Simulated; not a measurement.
**A short convergence ladder for ZnF2 (Cmm2, 6 atoms in the cell)**

```xyz
6
Lattice="4.6765 0.0000 0.0000 0.0000 4.6765 0.0000 0.0000 0.0000 3.1143" Properties=species:S:1:pos:R:3 pbc="T T T"
Zn     0.0000     0.0000     0.0500
Zn     2.3382     2.3382     1.5572
F      1.4170     1.4170     0.0000
F      3.7552     0.9213     1.5572
F      0.9213     3.7552     1.5572
F      3.2595     3.2595     0.0000
```

Base method: PBE (plane waves, PAW).

Base settings: basis.ecutwfc = 420 eV; kpoints.mp_grid.grid = 5 5 8; hamiltonian.xc = pbe; hamiltonian.pseudopotentials = {kind: paw} (the program's default PAW files); scf.occupations.method = fermi_dirac; scf.occupations.width = 0.01 eV.

**The width of Fermi-Dirac smearing**

The mesh stays at the base's, so the ladder's end is converged at best in this setting alone.

Only quantities that move along the ladder and can be compared are tabulated.

```tsv
scf.occupations.width	free energy less the last step's (meV/atom)	pressure (GPa)	largest difference of a force vector from the last step's (eV/Å)
1 eV	-58.27	10.80	0.034
0.5 eV	-1.68	8.63	0.002
0.2 eV	0.00	8.54	0.000
0.1 eV	0.00	8.54	0.000
0.02 eV	0.00	8.54	0.000
```

Widest scf.occupations.width that holds the pressure within 1 GPa of the last step, with all finer ones: 0.5 eV; the step before is off by 2.3 GPa.

Widest scf.occupations.width that holds the free energy within 0.5 meV/atom of the last step, with all finer ones: 0.2 eV; the step before is off by 1.7 meV/atom.

Widest scf.occupations.width that holds the forces within 0.005 eV/Å of the last step, with all finer ones: 0.5 eV; the step before is off by 0.034 eV/Å.

On the base run: the starting cell has typed, rounded lattice constants, without a prior relaxation at this level. Its lattice was rescaled by up to half a per cent. One atom was moved a little off its site on purpose. In the base run, with a pressure of about 9 GPa the cell is away from its equilibrium volume at this level. The program's pressure includes its estimate of the finite-basis (Pulay) stress.

Keys are those of the program.
